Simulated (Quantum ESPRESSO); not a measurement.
**Relaxation of the atoms of YMg6Cd (P1, 8 atoms in the cell) at several settings**

```
CELL_PARAMETERS angstrom
      5.13267     0.00000     0.00000
      0.00000     3.23759     5.79236
      0.00000    -3.23759     5.79236
ATOMIC_POSITIONS crystal
  Y  0.50183 0.17358 0.16784
  Mg 0.49013 0.67145 0.16769
  Mg 0.50311 0.16975 0.66848
  Mg 0.99638 0.83866 0.33242
  Mg 0.00434 0.34192 0.81595
  Mg 0.00400 0.33266 0.34226
  Mg 0.00733 0.82149 0.83454
  Cd 0.49288 0.65046 0.67081
```

Base: Quantum ESPRESSO with PBEsol, SSSP 1.1.2 efficiency (PBE) pseudopotentials. Its settings: ecutwfc = 45 Ry; ecutrho = 360 Ry; occupations = smearing; smearing = gauss; degauss = 0.0099958 Ry; input_dft = pbesol; K_POINTS = automatic 4 3 3 0 0 0; conv_thr = 1e-10 Ry; mixing_beta = 0.5. Starting volume 24.06 Å³ per atom.

Each line gives the change from the base single point and the result:

- atoms moved at random; calculation: scf → relax; tprnfor: true → default; tstress: true → default; forc_conv_thr: default → 0.0039 Ry/bohr: largest force (vector length) 0.078 eV/Å; relaxation steps 10; free energy against the base single point -3.9 meV/atom.
- calculation: scf → relax; tprnfor: true → default; tstress: true → default: largest force (vector length) 0.033 eV/Å; relaxation steps 14; free energy against the base single point -4.9 meV/atom.

The starting cell comes from a database of computed structures (which also holds hypothetical and non-ambient phases and stackings), without a prior relaxation at this level. Its atoms were displaced at random from the sites of space group no. 38.

Left out of this page: 1 run of the series stopped by limits of time or memory.
